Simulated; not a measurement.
Defect migration in amorphous Si30O12N32 (a melt-quenched model of 74 atoms): interstitial Cu, charge state +1. The step: Cu moves alone to another site; the atom moves 1.34 Å along (-0.14, 0.01, 0.02) of the unit cell; the moving atom starts with neighbours N at 1.89, N at 1.95 Å and ends with N at 1.94, N at 2.07; Si at 2.45 Å. A PBE band (plane-wave PAW, the Γ point alone, 74 host sites, 42 SCF runs with any check of the saddle's order, static, no finite-size correction) gives a forward barrier of 0.61 eV. The saddle point's order was not checked. The charge state is imposed; whether it is stable for some Fermi level was not computed. Sites that were not tried may lie lower.

Single points at the band's start and saddle point can refine it. Rough cost of one point, in units of the band's mean SCF on the same machine:

```json
[
 {"Level": "PBE, a 2×2×2 k-point mesh shifted by half a step", "Cost of one point": "about 8"},
 {"Level": "r2SCAN at 500 eV, the Γ point alone", "Cost of one point": "about 3"}
]
```

Which of these move the barrier by more than 0.1 eV, and how far does each move it?

Not one does. PBE, a 2×2×2 k-point mesh shifted by half a step: 0.00 eV; r2SCAN at 500 eV, the Γ point alone: +0.02 eV. Each functional is compared with PBE at the same k-points.

The program is a code for electronic structure.
